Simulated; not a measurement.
**A self-consistent single point of a (110) slab of SiO2 (cut from a parent of space group no. 136; 12 atoms in the cell) with the program**

Level of theory: PBE, PAW files (plane waves).

This input was run:

Input for the program:
```yaml
# O2Si
crystal:
  lattice:
    - [2.721502, 0.000000, 0.000000]
    - [0.000000, 6.048867, 0.000000]
    - [0.000000, 0.000000, 15.306000]
  atoms:
    - { symbol: Si, position: [0.500000, 0.250000, 0.402221] }
    - { symbol: Si, position: [0.000000, 0.750000, 0.402221] }
    - { symbol: Si, position: [0.500000, 0.750000, 0.597785] }
    - { symbol: Si, position: [0.000000, 0.250000, 0.597785] }
    - { symbol: O, position: [0.000000, 0.250000, 0.326669] }
    - { symbol: O, position: [0.000000, 0.250000, 0.477767] }
    - { symbol: O, position: [0.500000, 0.556840, 0.402221] }
    - { symbol: O, position: [0.500000, 0.943160, 0.402221] }
    - { symbol: O, position: [0.000000, 0.750000, 0.522233] }
    - { symbol: O, position: [0.000000, 0.750000, 0.673331] }
    - { symbol: O, position: [0.500000, 0.056840, 0.597785] }
    - { symbol: O, position: [0.500000, 0.443160, 0.597785] }
basis:
  ecutwfc: 420.0
kpoints:
  mp_grid: { grid: [8, 4, 1] }
hamiltonian:
  xc: pbe
  pseudopotentials: { paw: { folder: ./paw }, kind: paw }
efield:
  axis: 3
  dipole_correction: true
scf:
  occupations: { method: fermi_dirac, width: 0.1 }
output:
  forces: true
  eigenvalues: true
```

Output (repeated stretches shortened):

```
WARN dft: RAYON_NUM_THREADS=1 ignored (pool sized by the plan → 1); use --threads N
Pseudopotentials: kind: paw
Pseudopotential: Si, paw, valence charge 4
Pseudopotential: O, paw, valence charge 6
Crystal: 12 atoms, lattice volume = 251.967 Å³
Basis set: ecut = 420 eV, 4935 PW (Γ), exchange–correlation on 40×90×216 points (8 copies of the dense FFT grid, shifted against one another)
Bands: 44, of which v1, the nominal top of the filled ones, is band 32 counted from 1 (31 counted from 0)
Symmetry: 4 space group operations
k-points: 15 of 32
Initial density: superposition of atomic densities (neutral atoms: chi_scale 0, normalization atom)
Initial wavefunctions: pseudopotential atomic-orbital guess
Eigensolver: davidson
Functional: x = pbe(κ = 0.804, μ = 0.2195149727645171), c = pbe(β = 0.06672455060314922)
SCF iter   1: F=—  HF=-7101.250415 eV  |F-HF|=—  |Δ(HF+E_count)|=         —  Δρ=1.23e-1  dr2=3.80e1  ethr=3.10e-3  p=0.000 e·Å  D=1.57e-10 V/Å  ΔV_dip=-0.00 eV  dr2_dipole=2.06e-7  V_vac-E_F(+/−)=8.35/8.35 eV  ⟨swp⟩=9.1  Hψ=3812  notcnv=0  defer=23
all-band conjugate gradients solve this SCF's bands
efield: sawtooth ramp at fractional position 0.9500 (placed from the atoms, in the widest stretch of the axis that holds none …
preconditioner: auto → Resta (q_TF=auto, 2.171 Å⁻¹)
SCF iter   2: F=—  HF=-7090.210402 eV  |F-HF|=—  |Δ(HF+E_count)|=    1.10e1  Δρ=4.67e-2  dr2=2.09e0  ethr=3.10e-3  p=0.000 e·Å  D=1.43e-4 V/Å  ΔV_dip=-0.00 eV  dr2_dipole=5.01e-8  V_vac-E_F(+/−)=6.47/6.47 eV  ⟨swp⟩=5.4  Hψ=2190  notcnv=0  defer=72
SCF iter   3: F=—  HF=-7089.795063 eV  |F-HF|=—  |Δ(HF+E_count)|=   4.15e-1  Δρ=1.90e-2  dr2=5.07e-1  ethr=3.10e-3  p=0.000 e·Å  D=8.37e-5 V/Å  ΔV_dip=-0.00 eV  dr2_dipole=5.05e-11  V_vac-E_F(+/−)=6.64/6.64 eV  ⟨swp⟩=3.5  Hψ=1254  notcnv=0  defer=64
SCF iter   4: F=—  HF=-7089.789247 eV  |F-HF|=—  |Δ(HF+E_count)|=   5.82e-3  Δρ=1.14e-2  dr2=2.79e-1  ethr=7.93e-4  p=0.000 e·Å  D=9.04e-5 V/Å  ΔV_dip=-0.00 eV  dr2_dipole=5.52e-9  V_vac-E_F(+/−)=6.42/6.42 eV  ⟨swp⟩=4.1  Hψ=1375  notcnv=0  defer=59
SCF iter   5: F=—  HF=-7089.733043 eV  |F-HF|=—  |Δ(HF+E_count)|=   5.62e-2  Δρ=1.28e-3  dr2=3.45e-3  ethr=4.35e-4  p=0.000 e·Å  D=7.34e-5 V/Å  ΔV_dip=-0.00 eV  dr2_dipole=7.64e-12  V_vac-E_F(+/−)=6.39/6.39 eV  ⟨swp⟩=3.3  Hψ=1269  notcnv=0  defer=59
SCF iter   6: F=—  HF=-7089.733478 eV  |F-HF|=—  |Δ(HF+E_count)|=   4.35e-4  Δρ=5.36e-4  dr2=6.16e-4  ethr=5.39e-6  p=0.000 e·Å  D=7.32e-5 V/Å  ΔV_dip=-0.00 eV  dr2_dipole=1.81e-11  V_vac-E_F(+/−)=6.36/6.36 eV  ⟨swp⟩=3.2  Hψ=1476  notcnv=0  defer=59
SCF iter   7: F=—  HF=-7089.733425 eV  |F-HF|=—  |Δ(HF+E_count)|=   5.21e-5  Δρ=1.80e-4  dr2=6.89e-5  ethr=9.63e-7  p=0.000 e·Å  D=7.45e-5 V/Å  ΔV_dip=-0.00 eV  dr2_dipole=2.38e-11  V_vac-E_F(+/−)=6.35/6.35 eV  ⟨swp⟩=2.5  Hψ=1127  notcnv=0  defer=59
SCF iter   8: F=—  HF=-7089.733694 eV  |F-HF|=—  |Δ(HF+E_count)|=   2.69e-4  Δρ=6.76e-5  dr2=7.59e-6  ethr=1.08e-7  p=0.000 e·Å  D=7.27e-5 V/Å  ΔV_dip=-0.00 eV  dr2_dipole=2.31e-12  V_vac-E_F(+/−)=6.35/6.35 eV  ⟨swp⟩=2.4  Hψ=1156  notcnv=0  defer=59
SCF iter   9: F=—  HF=-7089.733695 eV  |F-HF|=—  |Δ(HF+E_count)|=   9.18e-7  Δρ=1.36e-5  dr2=2.89e-7  ethr=1.19e-8  p=0.000 e·Å  D=7.31e-5 V/Å  ΔV_dip=-0.00 eV  dr2_dipole=2.49e-13  V_vac-E_F(+/−)=6.35/6.35 eV  ⟨swp⟩=2.7  Hψ=1146  notcnv=0  defer=59
SCF iter  10: F=-7089.733695 eV  HF=-7089.733695 eV  |F-HF|=8.02e-9  |Δ(HF+E_count)|=   2.59e-7  Δρ=2.52e-6  dr2=1.09e-8  ethr=1.56e-10  p=0.000 e·Å  D=7.28e-5 V/Å  ΔV_dip=-0.00 eV  dr2_dipole=4.14e-13  V_vac-E_F(+/−)=6.35/6.35 eV  ⟨swp⟩=23.0  [...]
WARN: efield: at this solve's end the planar-averaged density reaches 1.16e-5 e/Å³ inside the ramp window [0.8847, 0.1153] (bound 1e-5 e/Å³), and -4.86e-6 e/Å³ …
SCF 1 converged in 10 iterations: F = -7089.733695 eV  dr2 = 1.09e-8
SCF converged after 10 iterations
Free energy (F): -7089.733695 eV
Harris-Foulkes:  -7089.733695 eV  (|F-HF|=8.02e-9)
Internal energy: -7089.732542 eV  (E = F + TS)
E sigma→0 (E₀):  -7089.733118 eV
Entropy (-TS):   -0.001154 eV (-0.096 meV/atom)
Fermi energy:    0.589023 eV
Dipole field:    D = 0.000074 V/Å  (p = 0.000102 e·Å, saw-weighted, corrected)
Work function:   Φ+ = withheld (plateau slope 1.3e-2 eV/Å)   Φ− = withheld (plateau slope 1.3e-2 eV/Å)
Levels:          The Fermi level and band energies are counted from a zero that moves with the ramp; work functions are not
Vacuum region:   at the solve's end the planar-averaged density reaches 1.16e-5 e/Å³ inside the ramp window [0.8847, 0.1153] (bound 1e-5 e/Å³), and -4.86e-6 …
--- Per-component energies (eV) ---
  E_band       = -556.396223
  E_kinetic    = 1545.430723
  E_local      = -24432.579231  (includes V_loc(G=0)·N_el)
  E_nonlocal   = 496.059206
  E_hartree    = 11560.665093
  E_xc         = -803.437831
  E_vxc        = -929.768742  (∫ρ·V_xc dr)
  E_paw        = -3350.451133  (= ΣΔE_a)
  E_vpaw       = -356.871206  (= ΣTr[D̂ρ^β])
  E_aug_tail   = 0.006306  (compensation charges beyond the density's cutoff)
  E_efield     = 0.000000  (sawtooth field / dipole correction)
  E_vefield    = -0.000000  (∫n·V_field dr)
  E_ewald      = 7894.574325
  E_smearing   = -0.001154  (= −TS)
  E_closure    = 0.000000  (closes the sum)
  Σ components = -7089.733695   (vs F -7089.733695, Δ=0.00e0)
--- Forces (eV/Å), atoms counted from 1 ---
  atom   1  Si     0.00000000     0.00000000    -4.99113667
  atom   2  Si     0.00000000     0.00000000     4.37644253
  atom   3  Si     0.00000000     0.00000000     4.98799721
  atom   4  Si     0.00000000     0.00000000    -4.37741071
  atom   5  O      0.00000000     0.00000000     2.27824337
  atom   6  O      0.00000000     0.00000000     2.16587647
  atom   7  O      0.00000000     2.28528419    -1.53235327
  atom   8  O      0.00000000    -2.28528419    -1.53235327
  atom   9  O      0.00000000     0.00000000    -2.16304988
  atom  10  O      0.00000000     0.00000000    -2.27680481
  atom  11  O      0.00000000     2.28539363     1.53227301
  atom  12  O      0.00000000    -2.28539363     1.53227301
  max |Σ_I F_I| component: 3.02e-6 eV/Å
--- Band table (eV; the first three rows and the last of 15) ---
  k-point 0: bands = ["-22.8007", "-22.0193", "-20.7789", "-20.4153", "-20.2612", "-19.8268", "-17.1640", "-16.8826", "-10.5023", "-9.3178", "-8.2063", "-7.1378", "-7.1004", "-7.0238", "-6.1783", "-5.8074", "-5.6145", "-4.7271", "-4.7086", [...]
  k-point 1: bands = ["-22.6647", "-22.0151", "-21.2082", "-20.6668", "-19.9408", "-19.6113", "-17.0616", "-16.8759", "-10.4602", "-9.6359", "-8.4672", "-7.9167", "-6.5546", "-6.3066", "-6.0806", "-5.6225", "-5.4883", "-5.0357", "-4.7982", [...]
  k-point 2: bands = ["-22.3047", "-22.3043", "-21.1583", "-21.1582", "-19.5935", "-19.5933", "-16.9130", "-16.9117", "-10.1964", "-10.1960", "-8.4190", "-8.4190", "-6.0486", "-6.0486", "-5.8268", "-5.8263", "-5.0512", "-5.0510", "-5.0404", [...]
  k-point 14: bands = ["-20.8775", "-20.8769", "-19.8680", "-19.8679", "-19.6846", "-19.6840", "-16.1835", "-16.1822", "-10.7382", "-10.7377", "-9.6820", "-9.6820", "-8.6270", "-8.6265", "-8.2608", "-8.2603", "-6.4447", "-6.4440", "-6.3348", [...]
```

The run converged in 10 iterations.

The starting cell comes from a database of computed structures (which also holds hypothetical and non-ambient phases and stackings), without a prior relaxation at this level. The slab is cut from that crystal, and its faces are unrelaxed. Its lattice was rescaled in the plane by a random factor within 2.5 % of one. Spin polarisation is off, though cut faces can carry moments; a gap of a slab can lie between surface states. Forces in this geometry exceed 1 eV/Å.
